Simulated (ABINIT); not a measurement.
# How far to go with the plane-wave cutoff: Li₂O (I4mm, 3 atoms in the cell)

```
Li2O
1.0
    0.00000     2.29845     2.29845
    2.29845     0.00000     2.29845
    2.29845     2.29845     0.00000
Li O
2 1
Direct
  0.25000   0.25000   0.25000
  0.75000   0.75000   0.75000
  0.01088   0.01088   0.98912
```

Level of theory: LDA (PW92), norm-conserving pseudopotentials (PseudoDojo nc-sr-04 LDA standard) (plane waves; ABINIT).

Base settings: pseudos = [Li.upf, O.upf]; ecut = 1143 eV; occopt = 3; tsmear = 0.00073499 Ha; ngkpt = 3 3 3; nshiftk = 1; shiftk = 0 0 0; potentials = PseudoDojo nc-sr-04 LDA standard; nband = 11; kptopt = 1.

The second cell is the first with its lattice scaled by 0.98.

The mesh stays at the base's, so the ladder's end is converged at best in this setting alone.

Only quantities that move along the ladder and can be compared are tabulated; the gap is left out on so coarse a mesh.

The count of work is k-points × plane waves × bands × iterations; it is no time. 

The starting cell has typed, rounded lattice constants, without a prior relaxation at this level. Its lattice was rescaled by up to half a per cent. One atom was moved a little off its site on purpose. In the base run, with a pressure of about -6 GPa the cell is away from its equilibrium volume at this level.

```csv
ecut,free energy less the last step's (meV/atom),energy of the compressed cell less the first (meV/atom),pressure (GPa),largest difference of a force vector from the last step's (eV/Å),count of work / last
408 eV,5207.55,-93.08,-247.83,0.279,0.047
463 eV,3139.28,59.31,-182.66,0.025,0.057
517 eV,1898.33,-12.69,-132.03,0.074,0.074
571 eV,1110.42,-43.19,-92.40,0.016,0.087
626 eV,590.91,-29.69,-60.30,0.043,0.099
680 eV,309.28,-10.76,-39.00,0.033,0.11
789 eV,75.53,-6.25,-16.49,0.004,0.14
925 eV,10.13,-9.80,-7.59,0.001,0.18
1034 eV,1.22,-9.25,-5.81,0.000,0.21
1143 eV,0.29,-9.42,-5.54,0.000,0.22
1252 eV,0.20,-9.41,-5.51,0.000,0.28
1361 eV,0.17,-9.41,-5.51,0.000,0.32
1551 eV,0.15,-9.41,-5.51,0.000,0.43
1714 eV,0.12,-9.41,-5.51,0.000,0.50
2014 eV,0.09,-9.41,-5.51,0.000,0.63
2286 eV,0.07,-9.41,-5.51,0.000,0.76
2748 eV,0.00,-9.41,-5.51,0.000,1.0
```

Coarsest ecut that holds the forces within 0.02 eV/Å of the last step, with all finer ones: 789 eV, at 0.14 of the last step's count of work; the step before is off by 0.033 eV/Å.

Coarsest ecut that holds the pressure within 1 GPa of the last step, with all finer ones: 1034 eV, at 0.21 of the last step's count of work; the step before is off by 2.1 GPa.

Coarsest ecut that holds the free energy within 2 meV/atom of the last step, with all finer ones: 1034 eV, at 0.21 of the last step's count of work; the step before is off by 10 meV/atom.

The energy difference between the two cells stays within 1 meV/atom of the last step's from 925 eV on, the total only from 1143 eV on: much of the error is common to both cells and cancels.

At the lowest cutoff the pressure lies 242 GPa under the last step's, the usual sign of Pulay stress in an incomplete plane-wave basis.
